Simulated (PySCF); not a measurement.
Gas-phase reaction: 3 Si + 5 SiH₄ = 2 i-Si₄H₁₀

Computed with PySCF and rigid-rotor harmonic-oscillator thermochemistry at 1 bar. † marks an energy on the PBE0/def2-TZVP geometry and frequencies; other levels use their own. MP2 freezes the core. 6-31G* has spherical d functions here. Open shells (unrestricted): Si (multiplicity 3, electronic degeneracy 9); the rest are closed-shell singlets. Spin-orbit splitting is ignored; it lowers the true energy and changes the entropy of Si. B3LYP is the form with VWN-RPA correlation. MP2 isn't extrapolated to the basis-set limit; its ΔH°(298 K) is -1121.8 kJ in def2-SVP and -1201.7 kJ in def2-TZVPP. The harmonic model lacks anharmonicity and excited electronic states, which grow with temperature; levels with a mode under 35 cm⁻¹ are left out. Internal rotation in i-Si₄H₁₀ is treated as a harmonic vibration of one conformer, which makes the entropy rough.

ΔH° and ΔS° at 298 K: B3LYP/6-31G* -1124 kJ, -710 J/K; B3LYP/def2-TZVP† -1135 kJ, -711 J/K; BLYP/def2-TZVP† -1098 kJ, -711 J/K; HF/6-31G* -809 kJ, -719 J/K; HF/def2-TZVP† -826 kJ, -711 J/K; MP2/def2-SVP† -1122 kJ, -711 J/K.

Question: With the heat capacities included, give log10 K (1 bar) at 500, 600, 1000, 1200, 2500 K from B3LYP/6-31G*, B3LYP/def2-TZVP†, BLYP/def2-TZVP†, HF/6-31G*, HF/def2-TZVP†, MP2/def2-SVP†.

Answer: 
```json
[
 {"T (K)": "500", "B3LYP/6-31G*": "80.6", "B3LYP/def2-TZVP†": "81.7", "BLYP/def2-TZVP†": "77.8", "HF/6-31G*": "47.2", "HF/def2-TZVP†": "49.4", "MP2/def2-SVP†": "80.3"},
 {"T (K)": "600", "B3LYP/6-31G*": "61.3", "B3LYP/def2-TZVP†": "62.2", "BLYP/def2-TZVP†": "58.9", "HF/6-31G*": "33.3", "HF/def2-TZVP†": "35.2", "MP2/def2-SVP†": "61.0"},
 {"T (K)": "1000", "B3LYP/6-31G*": "23.0", "B3LYP/def2-TZVP†": "23.6", "BLYP/def2-TZVP†": "21.6", "HF/6-31G*": "6.0", "HF/def2-TZVP†": "7.4", "MP2/def2-SVP†": "22.9"},
 {"T (K)": "1200", "B3LYP/6-31G*": "13.7", "B3LYP/def2-TZVP†": "14.1", "BLYP/def2-TZVP†": "12.5", "HF/6-31G*": "-0.6", "HF/def2-TZVP†": "0.6", "MP2/def2-SVP†": "13.5"},
 {"T (K)": "2500", "B3LYP/6-31G*": "-9.9", "B3LYP/def2-TZVP†": "-9.7", "BLYP/def2-TZVP†": "-10.4", "HF/6-31G*": "-17.0", "HF/def2-TZVP†": "-16.1", "MP2/def2-SVP†": "-9.9"}
]
```
